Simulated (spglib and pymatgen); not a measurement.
```cif
data_O10V4
_chemical_formula_sum 'V4 O10'
_space_group_name_H-M_alt 'P21/m'
_space_group_IT_number 11
_space_group_name_Hall '-P 2yb'
_cell_length_a 6.28728
_cell_length_b 3.55393
_cell_length_c 7.21742
_cell_angle_alpha 90.000
_cell_angle_beta 90.139
_cell_angle_gamma 90.000
loop_
_atom_site_label
_atom_site_type_symbol
_atom_site_symmetry_multiplicity
_atom_site_Wyckoff_symbol
_atom_site_fract_x
_atom_site_fract_y
_atom_site_fract_z
_atom_site_occupancy
V1 V 2 e 0.25822 0.75000 0.27551 1
V2 V 2 e 0.19493 0.25000 0.90276 1
O1 O 2 e 0.25965 0.25000 0.19126 1
O2 O 2 e 0.03742 0.25000 0.70517 1
O3 O 2 e 0.55911 0.75000 0.17375 1
O4 O 2 e 0.85434 0.25000 0.03113 1
O5 O 2 e 0.67986 0.25000 0.51179 1
```

Task: With the formal charges V +5, O -2, give the electrostatic site potentials and the Ewald energy per formula unit.

Result: Ewald energy -405.01 eV per V2O5 (-39077 kJ/mol). Potentials: V (2e at 0.258, 0.750, 0.276) -54.79 V, V (2e at 0.195, 0.250, 0.903) -49.72 V, O (2e at 0.260, 0.250, 0.191) 32.34 V, O (2e at 0.037, 0.250, 0.705) 27.59 V, O (2e at 0.559, 0.750, 0.174) 28.37 V, O (2e at 0.854, 0.250, 0.031) 37.31 V, O (2e at 0.680, 0.250, 0.512) 18.12 V (zero of potential: the cell average). This is the point-charge term alone, without repulsion, polarisation or covalency.

Structure: Materials Project mp-510568, relaxed with DFT. Worked out with spglib and pymatgen to 0.01 Å.
